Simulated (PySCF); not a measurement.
Gas-phase reaction: SiI4 + 2 H2 ⇌ 2 I2 + SiH4

Energies from PySCF (xtb for GFN2), thermal terms from the rigid-rotor harmonic-oscillator model, ideal gas at 1 bar. † marks an energy on the PBE0/def2-TZVP geometry and frequencies; other levels use their own. MP2 freezes the core. All species are closed-shell singlets. I: scalar-relativistic def2 core potential, no spin-orbit coupling. MP2 isn't extrapolated to the basis-set limit; its ΔH°(298 K) is 295.5 kJ in def2-SVP and 348.5 kJ in def2-TZVPP. The harmonic model lacks anharmonicity and excited electronic states, which grow with temperature; levels with a mode under 35 cm⁻¹ are left out. Soft modes under 120 cm⁻¹ make the harmonic entropy rough for SiI4.

| level | ΔE electronic, kJ | ΔH°(298 K), kJ | ΔS°(298 K), J/K | ΔG°(1800 K), kJ |
|---|---|---|---|---|
| GFN2-xTB | 58 | 74 | 44 | 32 |
| HF/def2-TZVP† | 202 | 212 | 49 | 166 |
| MP2/def2-SVP† | 286 | 295 | 49 | 250 |
| PBE/def2-SVP | 248 | 257 | 48 | 212 |
| PBE0/def2-SVP† | 254 | 264 | 49 | 218 |
| r2SCAN/def2-TZVP† | 285 | 295 | 49 | 249 |
| LDA/def2-TZVP† | 284 | 294 | 49 | 248 |
ΔH° is lowest at GFN2-xTB and highest at MP2/def2-SVP†. No reference value is set beside these.
